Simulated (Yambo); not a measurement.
Yambo run on K₂HgO₂ (space group I4/mmm, No. 139). The wavefunctions are PBEsol (pw.x of Quantum ESPRESSO, ONCV potentials, no spin-orbit coupling) ones on a 4×4×4 mesh (25 occupied bands); a = b = c = 7.526 Å, α = β = 149.92°, γ = 43.06°.

Yambo input:

```
rim_cut
gw0
dyson
el_el_corr
HF_and_locXC
ppa
em1d
RandQpts= 1000000
RandGvec= 1 Ry
EXXRLvcs= 84 Ry
VXCRLvcs= 336 Ry
Chimod= "HARTREE"
% BndsRnXp
 5 | 39 |
%
NGsBlkXp= 3 Ry
% LongDrXp
 1.0 | 1.0 | 1.0 |
%
PPAPntXp= 27.2114 eV
% GbndRnge
 1 | 39 |
%
GTermKind= "BG"
DysSolver= "n"
ExtendOut
% QPkrange
 1 | 1 | 25 | 26 |
%
```

k points by index: 1 = Γ.

Resulting energies as the program prints them:

```
#    K-point    Band    Eo [eV]    E [eV]    E-Eo [eV]    Vxc [eV]    Vnlxc [eV]    Sc|Eo [eV]    Sc|E [eV]    dSc/dw|Eo [eV]    Re(Z)    Im(Z)
#
    1    25    0.000000    -0.891084    -0.891084    -19.49890    -25.09208    4.414354    4.702095    -8.783682    0.755967    -0.002463
    1    26    2.140196    3.691820    1.551623    -15.44363    -11.81723    -1.757923    -2.074768    -5.556163    0.830434    -0.001590
```
(The two width columns are left out.) Convergence of these settings isn't established.

Geometry of the Materials Project entry, not relaxed at this level.
